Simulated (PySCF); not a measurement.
Gas-phase reaction: 2 SnF3 ⇌ 2 SnF2 + F2

Method: PySCF energies plus ideal-gas RRHO corrections (1 bar). † marks an energy on the PBE0/def2-TZVP geometry and frequencies; other levels use their own. CCSD(T) freezes the core. Open shells (unrestricted): SnF3 (multiplicity 2); the rest are closed-shell singlets. Sn: scalar-relativistic def2 core potential, no spin-orbit coupling. SnF3: computed as isolated molecules; such fragments, hydroxides, amides, oligomers or adducts are transient or little studied in the gas. CCSD(T) isn't extrapolated to the basis-set limit; its ΔH°(298 K) is 332.5 kJ in def2-SVP and 342.4 kJ in def2-TZVPP. The harmonic model lacks anharmonicity and excited electronic states, which grow with temperature; levels with a mode under 35 cm⁻¹ are left out.

```
level                ΔE electronic, kJ  ΔH°(298 K), kJ  ΔS°(298 K), J/K  ΔG°(800 K), kJ
-------------------  -----------------  --------------  ---------------  --------------
CCSD(T)/def2-TZVPP†                346             342              134             238
PBE0/def2-SVP†                     327             324              134             220
PBE0/def2-TZVP                     358             354              134             250
r2SCAN/def2-TZVP†                  383             379              134             275
LDA/def2-TZVP†                     351             347              134             243
```
ΔH° is lowest at PBE0/def2-SVP† and highest at r2SCAN/def2-TZVP†. No reference value is set beside these.
